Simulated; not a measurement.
A self-consistent single point of Li2SnF6 (P-31m, 9 atoms in the cell) with the unnamed code.

Method of the run: PBE0, default PAW files made with PBE (plane waves; the unnamed code).

```
CELL_PARAMETERS angstrom
      4.88153     0.00000     0.00000
     -2.44076     4.22752     0.00000
      0.00000     0.00000     4.51217
ATOMIC_POSITIONS crystal
  Li 0.66667 0.33333 0.50000
  Li 0.33333 0.66667 0.50000
  Sn 0.00000 0.00000 0.00000
  F  0.32909 0.32909 0.25503
  F  0.67091 0.67091 0.74497
  F  0.67091 0.00000 0.25503
  F  0.32909 0.00000 0.74497
  F  0.00000 0.67091 0.25503
  F  0.00000 0.32909 0.74497
```

Reference input (self-consistent single point, DFT, PBE0, plane waves, default PAW files made with PBE): basis.ecutwfc = 30.9 Ry; kpoints.mp_grid.grid = 4 4 4; hamiltonian.xc = pbe0; hamiltonian.pseudopotentials = {kind: paw} (the program's default PAW files); scf.occupations.method = fixed. This run's input differs from it in these lines:

Input for the unnamed code:
```diff
@@ -17,3 +17,3 @@
 basis:
-  ecutwfc: 30.9 Ry
+  ecutwfc: 27.9 Ry
 kpoints:
```

The program printed (abridged):

```
   [... inner SCF lines left out ...]
SCF 1 stopped early in 2 iterations: F = -11291.367422 eV  dr2 = 9.36e-4
Functional: x = 0.75 pbe(κ = 0.804, μ = 0.2195149727645171) + 0.25 exact, c = pbe(β = 0.06672455060314922)
Exchange kernel: α = 0.2500, full range, Wigner–Seitz truncation, v(0) = 11323.0029 eV·Å³, q-mesh 4×4×4, nearest image of the exchange supercell L = 18.05 Å, …
SCF 2 stopped early in 6 iterations: F = -11294.871383 eV  dr2 = 9.24e-7
hybrid outer 1: dexx = +2.708e-2 eV, tail = 9.02e-5 eV
   [... lines left out ...]
hybrid outer 2: dexx = +9.767e-7 eV, tail = 1.99e-8 eV, Δε = 6.86e-3 eV (about 1.53e-4 eV left of the loop's levels), ΔF = 1.81e-2 eV/Å (tail 1.93e-3)
Exchange kernel: α = 0.2500, full range, Wigner–Seitz truncation, v(0) = 11323.0029 eV·Å³, q-mesh 4×4×4, nearest image of the exchange supercell L = 18.05 Å, …
SCF 4 converged in 2 iterations: F = -11294.871823 eV  dr2 = 9.81e-11
hybrid outer 3: dexx = +4.294e-10 eV, tail = 2.55e-10 eV, Δε = 4.79e-5 eV (about 6.26e-6 eV left of the loop's levels), ΔF = 1.76e-4 eV/Å (tail 2.11e-4)
the search or the solves at the SCF's close seem to have found levels that the self-consistency loop had missed (the run counts 3) …
hybrid SCF converged: 3 outer / 13 inner (+2 warm-up), last move |dexx| = 4.29e-10 eV, tail = 2.55e-10 eV
Stability not checked (fock_operator)
Free energy (F): -11294.871823 eV
Frozen-core exchange: fock
Internal energy: -11294.871823 eV  (E = F + TS)
E sigma→0 (E₀):  -11294.871823 eV
Fermi energy:    0.134615 eV
--- Forces (eV/Å), atoms counted from 1 ---
   [... lines left out ...]
  atom   9  F      0.05767294    -0.09989247     0.11120438
--- Stress (GPa, compression-positive) ---
        2.561362       0.000000      -0.000000
        0.000000       2.561362       0.000000
       -0.000000       0.000000       2.842659
  P = ⅓ Tr σ = 2.6551 GPa (26.551 kbar)
  The stress holds the Pulay correction. Without it, at fixed plane waves, as pw.x and ABINIT print it: P = -0.4812 GPa
```

The run converged, with 15 iterations in all over 4 SCF loops. Against the reference run the free energy goes up by 14.7 meV/atom, the pressure hardly changes (2.58 to 2.66 GPa), the largest force hardly changes (0.164 to 0.160 eV/Å) and the gap on the mesh hardly changes (8.684 to 8.683 eV).

The starting cell comes from a database of computed structures (which also holds hypothetical and non-ambient phases and stackings), without a prior relaxation at this level. Its lattice was rescaled by a random factor within 2.5 % of one. The unnamed code's pressure includes its estimate of the finite-basis (Pulay) stress. Without the estimate this run gives -0.48 GPa. The cutoff lies below the one recommended for these files.

Cost on one core of a shared machine: roughly 60 s.
